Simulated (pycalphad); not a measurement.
Source of the numbers: pycalphad with the COST 507 light-alloy database (1999); pressure 1 atm. The data set is of 1999 and partly superseded. Amounts are mole fractions of atoms.

Problem. Give the equilibrium state of Al-86.48Ce (wt.%) at 1025 K.

Solution. AL_CEND, fraction 0.710, with 83.9 Ce wt.%; LIQUID, fraction 0.290, with 91.7 Ce wt.%.

Problem. Give the equilibrium state of Al-86.48Ce (wt.%) at 575 K.

Solution. AL_CEND, fraction 0.792, with 83.9 Ce wt.%; AL_CEND3H, fraction 0.208, with 94.0 Ce wt.%.

Database names, with the compositions (at.%) that they take in these runs: AL_CEND: Al 50 Ce 50; AL_CEND3H: Ce 75 Al 25.
